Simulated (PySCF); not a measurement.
Gas-phase reaction: 4 Si + 5 H2 + C4H10 (isobutane) ⇌ 4 CH3SiH2

Energies from PySCF (xtb for GFN2), thermal terms from the rigid-rotor harmonic-oscillator model, ideal gas at 1 bar. † marks an energy on the PBE0/def2-TZVP geometry and frequencies; other levels use their own. CCSD(T) freezes the core. 6-31G* has spherical d functions here. Open shells (unrestricted): Si (multiplicity 3, electronic degeneracy 9), CH3SiH2 (multiplicity 2); the rest are closed-shell singlets. GFN2 has no spin-polarisation term. Spin-orbit splitting is ignored; it lowers the true energy and changes the entropy of Si. B3LYP is the form with VWN-RPA correlation. CH3SiH2: computed as isolated molecules; such fragments, hydroxides, amides, oligomers or adducts are transient or little studied in the gas. CCSD(T) isn't extrapolated to the basis-set limit. The harmonic model lacks anharmonicity and excited electronic states, which grow with temperature; levels with a mode under 35 cm⁻¹ are left out. Internal rotation in C4H10 (isobutane), CH3SiH2 is treated as a harmonic vibration of one conformer, which makes the entropy rough.

ΔH° and ΔS° at 298 K: B3LYP/6-31G* -1053 kJ, -546 J/K; CCSD(T)/def2-SVP† -990 kJ, -548 J/K; GFN2-xTB -1320 kJ, -542 J/K.

### Question
With the heat capacities included, give log10 K (1 bar) at 500, 600, 1200, 1400, 2500 K from B3LYP/6-31G*, CCSD(T)/def2-SVP†, GFN2-xTB.

### Answer
| T (K) | B3LYP/6-31G* | CCSD(T)/def2-SVP† | GFN2-xTB |
|---|---|---|---|
| 500 | 81.1 | 74.5 | 109.3 |
| 600 | 62.6 | 57.1 | 86.2 |
| 1200 | 16.1 | 13.4 | 28.1 |
| 1400 | 9.5 | 7.1 | 19.9 |
| 2500 | -7.7 | -9.0 | -1.7 |
